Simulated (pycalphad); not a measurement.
All values are pycalphad results on the COST 507 light-alloy database (1999) (1 atm), not direct measurements. The data set is of 1999 and partly superseded. Amounts are mole fractions of atoms. Diffusion is slow at the low end, where real alloys seldom reach equilibrium.

Give the equilibrium state of Al-75.9W (at.%) at 725 K.


```
T = 725.00 K, P = 101325 Pa, N = 1 mol of atoms
G = -31584 J/mol, H = 7813 J/mol, S = 54.34 J/(mol K)  (SER reference)
chemical potentials (J/mol): Al -38709, W -29322
phase             fraction      x(Al)       x(W)
BCC_A2              0.7421     0.0467     0.9533
AL4W                0.2579     0.8000     0.2000
```

Give the equilibrium state of Al-75.9W (at.%) at 1925 K.


```
T = 1925.00 K, P = 101325 Pa, N = 1 mol of atoms
G = -117339 J/mol, H = 46936 J/mol, S = 85.34 J/(mol K)  (SER reference)
chemical potentials (J/mol): Al -124428, W -115088
phase             fraction      x(Al)       x(W)
BCC_A2              0.7494     0.0987     0.9013
AL2W                0.2506     0.6667     0.3333
```

Database names, with the compositions (at.%) that they take in these runs: AL2W: Al 67 W 33; AL4W: Al 80 W 20. BCC_A2 is bcc.
